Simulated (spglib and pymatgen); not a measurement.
Film: Hf(VGa2)2, I4/mmm (No. 139), a = b = 6.4009 Å, c = 5.1509 Å, α = β = γ = 90.00°.

Substrate: MgO, Fm-3m (No. 225), a = b = c = 4.1940 Å, α = β = γ = 90.00°; face (110).

### Question
How well do low-index faces of Hf(VGa2)2 match MgO (110)? Give a small common cell within about 3 % in length and 1 % in angle.

### Answer
One answer among several that fit: lattice matching after Zur and McGill, cells up to 250 Å², about 3 % in length and 1 % in angle, strain as put on the film; geometry alone, chemistry at the interface ignored.

| film face | film meshes | substrate meshes | area (Å²) | side 1 (Å) | side 2 (Å) | angle (°) | strain 1 (%) | strain 2 (%) |
|---|---|---|---|---|---|---|---|---|
| (001) | none | – | – | – | – | – | – | – |
| (100) | 7 | 18 | 223.9 | 5.14 | 43.59 | 90.0 | -0.3 | -2.7 |
| (110) | 8 | 15 | 186.6 | 5.14 | 36.32 | 90.0 | -0.3 | +0.3 |
| (101) | 9 | 19 | 236.3 | 5.14 | 46.04 | 87.9 | -1.4 | +1.3 |

MgO: The structure is the DFT-relaxed one (GGA, GGA+U or r2SCAN) of Materials Project entry mp-1265.

The structure is the DFT-relaxed one (GGA, GGA+U or r2SCAN) of Materials Project entry mp-1025167. Worked out with spglib and pymatgen to 0.01 Å.
